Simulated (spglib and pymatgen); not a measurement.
Space group I4/mmm (No. 139); a = 4.3896 Å, b = 4.3896 Å, c = 10.1041 Å, α = 90.00°, β = 90.00°, γ = 90.00°

| atom | site | symmetry | x | y | z |
|---|---|---|---|---|---|
| La | 2a | 4/mmm | 0.0000 | 0.0000 | 0.0000 |
| Ge | 4e | 4mm | 0.0000 | 0.0000 | 0.3759 |
| Pd | 4d | -4m2 | 0.0000 | 0.5000 | 0.2500 |

Question: Which lines does a powder of this crystal give with Cu Kα radiation (λ = 1.54184 Å)?

Answer: Simulated powder pattern, Cu Kα, λ = 1.54184 Å (kinematic, ideal powder, no thermal factors, no anomalous dispersion; the 30 strongest lines at most, above 1 %, up to 2θ = 90°):

| 2θ (°) | I/Imax (%) | hkl |
|---|---|---|
| 17.55 | 7.6 | (002) |
| 22.08 | 1.5 | (101) |
| 28.76 | 2.4 | (110) |
| 33.54 | 46 | (103) |
| 33.90 | 100 | (112) |
| 35.54 | 7.2 | (004) |
| 41.13 | 58 | (200) |
| 45.04 | 2.4 | (202) |
| 46.34 | 18 | (114) |
| 49.67 | 16 | (105) |
| 54.07 | 23 | (213) |
| 55.46 | 7.4 | (204) |
| 59.57 | 19 | (220) |
| 62.78 | 15 | (116) |
| 66.39 | 13 | (215) |
| 70.12 | 5.3 | (303) |
| 70.33 | 22 | (312) |
| 71.32 | 3.4 | (224) |
| 75.23 | 4.7 | (008) |
| 78.65 | 6.9 | (314) |
| 81.16 | 3.7 | (305) |
| 84.65 | 6.5 | (323) |
| 89.26 | 6.3 | (400) |
| 89.54 | 12 | (208) |

The structure is the DFT-relaxed one (GGA, GGA+U or r2SCAN) of Materials Project entry mp-21033. (spglib and pymatgen; tolerance 0.01 Å.)
